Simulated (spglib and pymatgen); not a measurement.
## NdSb2: one structure

Space group Cmce (No. 64); a = 6.2816 Å, b = 6.1230 Å, c = 18.5631 Å, α = 90.00°, β = 90.00°, γ = 90.00°

| atom | site | symmetry | x | y | z |
|---|---|---|---|---|---|
| Nd | 8f | m.. | 0.0000 | 0.1386 | 0.3883 |
| Sb | 8f | m.. | 0.0000 | 0.1333 | 0.0619 |
| Sb | 8e | .2. | 0.2500 | 0.3733 | 0.2500 |

Question: Compute the powder pattern for neutron radiation (λ = 1.5401 Å).

Answer: Simulated powder pattern, neutron, λ = 1.5401 Å (kinematic, ideal powder, no thermal factors, coherent scattering alone; the 30 strongest lines at most, above 1 %, up to 2θ = 90°):

| 2θ (°) | d (Å) | I/Imax (%) | hkl |
|---|---|---|---|
| 22.40 | 3.965 | 12 | (112) |
| 24.86 | 3.578 | 18 | (113) |
| 28.38 | 3.141 | 13 | (200) |
| 28.82 | 3.094 | 37 | (006) |
| 30.00 | 2.975 | 46 | (202) |
| 32.60 | 2.744 | 100 | (023) |
| 34.44 | 2.601 | 50 | (204) |
| 35.47 | 2.528 | 38 | (116) |
| 41.43 | 2.177 | 69 | (221) |
| 43.76 | 2.066 | 15 | (223) |
| 48.15 | 1.888 | 22 | (225) |
| 48.74 | 1.866 | 28 | (119)+(208) |
| 53.55 | 1.709 | 13 | (1 1 10) |
| 54.22 | 1.690 | 32 | (227) |
| 54.97 | 1.668 | 18 | (316) |
| 58.73 | 1.570 | 22 | (400) |
| 60.40 | 1.531 | 20 | (040) |
| 63.72 | 1.459 | 18 | (1 1 12) |
| 65.22 | 1.429 | 15 | (319) |
| 66.02 | 1.414 | 24 | (139) |
| 66.72 | 1.400 | 17 | (406) |
| 68.29 | 1.372 | 16 | (046) |
| 68.80 | 1.363 | 57 | (423) |
| 68.91 | 1.361 | 22 | (242) |
| 71.42 | 1.319 | 28 | (244) |
| 78.33 | 1.219 | 14 | (3 1 12) |
| 80.44 | 1.193 | 19 | (339) |
| 84.66 | 1.144 | 10 | (516)+(155) |
| 86.83 | 1.120 | 14 | (156) |
| 89.26 | 1.096 | 24 | (440) |

Structure: Materials Project mp-1102139, relaxed with DFT. (spglib and pymatgen; tolerance 0.01 Å.)
